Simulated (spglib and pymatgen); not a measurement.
```yaml
crystal:
  lattice:
    - [-3.05517, 3.05517, 7.55094]
    - [3.05517, -3.05517, 7.55094]
    - [3.05517, 3.05517, -7.55094]
  atoms:
    - { symbol: Yb, position: [0.58255, 0.08255, 0.50000] }
    - { symbol: Yb, position: [0.08255, 0.58255, 0.50000] }
    - { symbol: Ga, position: [0.96411, 0.46411, 0.92280] }
    - { symbol: Ga, position: [0.46411, 0.54131, 0.50000] }
    - { symbol: Ga, position: [0.54131, 0.04131, 0.07720] }
    - { symbol: Ga, position: [0.04131, 0.96411, 0.50000] }
    - { symbol: Ga, position: [0.49246, 0.49246, 0.00000] }
    - { symbol: Ga, position: [0.99246, 0.99246, 0.00000] }
    - { symbol: Ga, position: [0.65748, 0.65748, 0.00000] }
    - { symbol: Ga, position: [0.15748, 0.15748, 0.00000] }
    - { symbol: Ge, position: [0.24580, 0.74580, 0.18188] }
    - { symbol: Ge, position: [0.74580, 0.56392, 0.50000] }
    - { symbol: Ge, position: [0.56392, 0.06392, 0.81812] }
    - { symbol: Ge, position: [0.06392, 0.24580, 0.50000] }
```

Question: Compute the reciprocal basis b1, b2, b3 (a_i·b_j = 2π δ_ij).

Answer: rows in 1/Å:
```
0.0000  1.0283  0.4161
1.0283  0.0000  0.4161
1.0283  1.0283  0.0000
```

Zone volume 0.8799 Å⁻³.

Question: Reduce the Γ-centred 5×5×5 Monkhorst–Pack mesh by symmetry and time reversal: how many points are left?

Answer: 18 of 125.

Structure: Materials Project mp-1104748, relaxed with DFT. Worked out with spglib and pymatgen to 0.01 Å.
